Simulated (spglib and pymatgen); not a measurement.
Sm(Sb3Os)4: cubic, a = 9.3580 Å, b = 9.3580 Å, c = 9.3580 Å, α = 90.00°, β = 90.00°, γ = 90.00°.

Task: Give the spacings of the planes (-1 -1 3) and (0 1 -1) and the angle between them.

Result: d(-1 -1 3) = 2.822 Å, d(0 1 -1) = 6.617 Å, angle between normals 148.5°; both lie in the zone [-2 -1 -1].

Task: Compute d for (2 0 -1) and (323) and their interplanar angle.

Result: d(2 0 -1) = 4.185 Å, d(323) = 1.995 Å, angle between normals 73.4°; both lie in the zone [2 -9 4].

Task: Compute d for (011) and (-2 1 2) and their interplanar angle.

Result: d(011) = 6.617 Å, d(-2 1 2) = 3.119 Å, angle between normals 45.0°; both lie in the zone [1 -2 2].

Structure: Materials Project mp-569082, relaxed with DFT. Analysis: spglib and pymatgen, 0.01 Å.
